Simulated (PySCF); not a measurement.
Gas-phase reaction: Au2 + F2 = 2 AuF

Method: PySCF energies plus ideal-gas RRHO corrections (1 bar). † marks an energy on the PBE0/def2-TZVP geometry and frequencies. MP2 and CCSD(T) freeze the core. All species are closed-shell singlets. B3LYP is the form with VWN-RPA correlation. Au: scalar-relativistic def2 core potential, no spin-orbit coupling. MP2 isn't extrapolated to the basis-set limit; its ΔH°(298 K) is -130.2 kJ in def2-SVP and -163.4 kJ in def2-TZVPP. CCSD(T) isn't extrapolated to the basis-set limit; its ΔH°(298 K) is -167.6 kJ in def2-SVP and -193.5 kJ in def2-TZVPP. The harmonic model lacks anharmonicity and excited electronic states, which grow with temperature; levels with a mode under 35 cm⁻¹ are left out. Warning, large T1 diagnostic: AuF (CCSD(T)/def2-TZVPP†).

ΔH° and ΔS° at 298 K: B3LYP/def2-TZVP† -197 kJ, 12 J/K; BLYP/def2-TZVP† -192 kJ, 12 J/K; CCSD(T)/def2-TZVPP† -193 kJ, 12 J/K; M06-2X/def2-TZVP† -219 kJ, 12 J/K; MP2/def2-TZVPP† -163 kJ, 12 J/K.

Question: With the heat capacities included, give log10 K (1 bar) at 600, 800, 1600, 1800, 2000 K from B3LYP/def2-TZVP†, BLYP/def2-TZVP†, CCSD(T)/def2-TZVPP†, M06-2X/def2-TZVP†, MP2/def2-TZVPP†.

Answer: 
```csv
T (K),B3LYP/def2-TZVP†,BLYP/def2-TZVP†,CCSD(T)/def2-TZVPP†,M06-2X/def2-TZVP†,MP2/def2-TZVPP†
600,17.8,17.4,17.5,19.7,14.9
800,13.5,13.2,13.3,15.0,11.3
1600,7.1,7.0,7.0,7.8,6.0
1800,6.4,6.3,6.3,7.0,5.4
2000,5.8,5.7,5.7,6.4,5.0
```
